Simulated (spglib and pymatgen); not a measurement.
A powder of DyS₂ is tetragonal.

Simulated powder pattern, Mo Kα, λ = 0.71073 Å (kinematic, ideal powder, no thermal factors, no anomalous dispersion; the 18 strongest lines at most, above 1 %, up to 2θ = 45°):

```json
[
 {"2θ (°)": "10.28", "I/Imax (%)": "28"},
 {"2θ (°)": "11.77", "I/Imax (%)": "100"},
 {"2θ (°)": "15.00", "I/Imax (%)": "41"},
 {"2θ (°)": "15.44", "I/Imax (%)": "12"},
 {"2θ (°)": "15.86", "I/Imax (%)": "17"},
 {"2θ (°)": "18.21", "I/Imax (%)": "68"},
 {"2θ (°)": "18.76", "I/Imax (%)": "48"},
 {"2θ (°)": "21.27", "I/Imax (%)": "31"},
 {"2θ (°)": "23.68", "I/Imax (%)": "15"},
 {"2θ (°)": "24.38", "I/Imax (%)": "32"},
 {"2θ (°)": "26.39", "I/Imax (%)": "10"},
 {"2θ (°)": "28.03", "I/Imax (%)": "12"},
 {"2θ (°)": "28.51", "I/Imax (%)": "29"},
 {"2θ (°)": "29.81", "I/Imax (%)": "8.5"},
 {"2θ (°)": "30.26", "I/Imax (%)": "11"},
 {"2θ (°)": "35.46", "I/Imax (%)": "11"},
 {"2θ (°)": "35.55", "I/Imax (%)": "19"},
 {"2θ (°)": "39.61", "I/Imax (%)": "8.8"}
]
```

Problem. Index the lines and give the lattice centring and cell parameters.

Solution. Centring P, a = b = 3.851 Å, c = 7.935 Å, α = β = γ = 90.00°. Lines: 10.28° (002), 11.77° (101), 15.00° (110), 15.44° (003), 15.86° (111), 18.21° (112), 18.76° (103), 21.27° (200), 23.68° (202), 24.38° (211), 26.39° (203), 28.03° (105), 28.51° (213), 29.81° (204), 30.26° (220), 35.46° (215), 35.55° (312), 39.61° (216). The structure behind the pattern has space group P4/nmm, origin choice 1 (No. 129); the lines alone need not fix it.

Coordinates from mp-1018675 of the Materials Project (computed, not measured). Analysis: spglib and pymatgen, 0.01 Å.
